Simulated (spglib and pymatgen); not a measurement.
# Er2AlNi2: one structure

```
CELL_PARAMETERS angstrom
     -2.07112     2.66248     4.06811
      2.07112    -2.66248     4.06811
      2.07112     2.66248    -4.06811
ATOMIC_POSITIONS crystal
  Er 0.70274 0.20274 0.50000
  Er 0.29726 0.79726 0.50000
  Al 0.00000 0.00000 0.00000
  Ni 0.26679 0.50000 0.76679
  Ni 0.73321 0.50000 0.23321
```

Compute the reciprocal basis b1, b2, b3 (a_i·b_j = 2π δ_ij).

rows in 1/Å:
```
0.0000  1.1800  0.7722
1.5169  0.0000  0.7722
1.5169  1.1800  0.0000
```

Zone volume 2.764 Å⁻³.

How many irreducible k-points remain of a Γ-centred 13×13×13 mesh, with time reversal?

343 of 2197.

Which high-symmetry points and path would a band plot use?

This is not unique; one that fits is the path of Hinuma et al. (seekpath, lattice type oI1): Γ–X, X–F_2, Σ_0–Γ, Γ–Y_0, U_0–X, Γ–R, R–W, W–S, S–Γ, Γ–T, T–W.

| point | k1 | k2 | k3 |
|---|---|---|---|
| Γ | 0.0000 | 0.0000 | 0.0000 |
| X | 0.5000 | 0.5000 | -0.5000 |
| F_2 | 0.3148 | 0.6852 | -0.3148 |
| Σ_0 | -0.3148 | 0.3148 | 0.3148 |
| Y_0 | 0.3571 | -0.3571 | 0.3571 |
| U_0 | 0.6429 | 0.3571 | -0.3571 |
| R | 0.0000 | 0.5000 | 0.0000 |
| W | 0.2500 | 0.2500 | 0.2500 |
| S | 0.5000 | 0.0000 | 0.0000 |
| T | 0.0000 | 0.0000 | 0.5000 |

Structure: Materials Project mp-1068244, relaxed with DFT. Worked out with spglib and pymatgen to 0.01 Å.
